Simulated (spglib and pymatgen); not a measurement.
# SmCoC$_{2}$ structure problem

Input:

```xyz
4
Lattice="3.7157 0.0000 0.0000 0.0000 2.2472 3.0124 0.0000 -2.2472 3.0124" Properties=species:S:1:pos:R:3 pbc="T T T"
Sm     0.0000     0.0000     0.0201
Co     1.8579     0.0000     2.3420
C      1.8579     0.6877     4.1960
C      1.8579    -0.6877     4.1960
```

Task: Reduce this cell to its standard setting and name the space group.

Result: Orthorhombic, point group mm2, Pearson symbol oS8; the primitive cell holds 4 atoms. Sites, in one of the equivalent choices of origin:

Space group Amm2 (No. 38); a = 3.7157 Å, b = 4.4945 Å, c = 6.0248 Å, α = 90.00°, β = 90.00°, γ = 90.00°

```csv
atom,site,symmetry,x,y,z
Sm,2a,mm2,0.0000,0.0000,0.0033
Co,2b,mm2,0.5000,0.5000,0.8887
C,4e,m..,0.5000,0.3470,0.1965
```

Coordinates from mp-999190 of the Materials Project (computed, not measured). (spglib and pymatgen; tolerance 0.01 Å.)
